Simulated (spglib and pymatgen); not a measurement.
**Zr₃Ge structure problem**

This cell was written in a non-standard basis with a shifted origin.

```xyz
32
Lattice="-4.7688 5.9143 8.1040 3.6966 -1.8982 3.5606 1.8905 14.4916 5.7629" Properties=species:S:1:pos:R:3 pbc="T T T"
Ge    -0.3342    10.6389    12.3932
Ge    -3.2143     7.1980     9.3437
Ge     1.9967    14.6401    12.1063
Ge     0.7796     7.5340     8.9630
Ge    -2.5409    14.5834    11.9633
Ge     0.3392    18.0243    15.0128
Ge    -0.0370    12.8730     8.4519
Ge    -0.7104     5.4877     5.8323
Zr     1.5515     7.3214     6.1961
Zr    -0.9877     6.0079    10.5337
Zr     1.6509     4.3136     4.8296
Zr     0.6989     4.8107     8.1444
Zr    -0.9944     2.6982     6.4922
Zr    -3.0077     5.1111     7.4672
Zr     4.1972    10.7373     9.2531
Zr    -1.3022     9.1514    10.2520
Zr     3.6626     4.9371     7.0561
Zr     0.9794    10.2160     8.1107
Zr    -1.6844    16.2788    14.1085
Zr     2.7078    13.1586     8.1075
Zr    -0.2536    13.3621    13.2118
Zr    -1.5669     3.7923     3.6871
Zr    -0.2436    14.9599    10.3284
Zr     1.4397    15.4746    14.8640
Zr     1.7475     9.0215    11.1042
Zr    -1.4000     7.8226     7.2436
Zr     3.5632     7.9449     8.4226
Zr    -4.2307     9.8551     9.6849
Zr     4.3968    13.5915    10.9076
Zr     1.4330    12.1650    10.8225
Zr    -1.8513    12.2485    10.5520
Zr     1.0169     1.5212     3.9991
```

Q: Reduce this cell to its standard setting and name the space group.

A: Tetragonal, point group 4/m, Pearson symbol tP32; the primitive cell holds 32 atoms. Sites, in one of the equivalent choices of origin:

Space group P4₂/n, origin choice 1 (No. 86); a = 11.1084 Å, b = 11.1084 Å, c = 5.4723 Å, α = 90.00°, β = 90.00°, γ = 90.00°

| atom | site | symmetry | x | y | z |
|---|---|---|---|---|---|
| Zr | 8g | 1 | 0.6063 | 0.0819 | 0.0334 |
| Zr | 8g | 1 | 0.1397 | 0.0266 | 0.7786 |
| Zr | 8g | 1 | 0.3197 | 0.2159 | 0.0070 |
| Ge | 8g | 1 | 0.2047 | 0.0414 | 0.2868 |

Coordinates from mp-1203324 of the Materials Project (computed, not measured). Analysis: spglib and pymatgen, 0.01 Å.
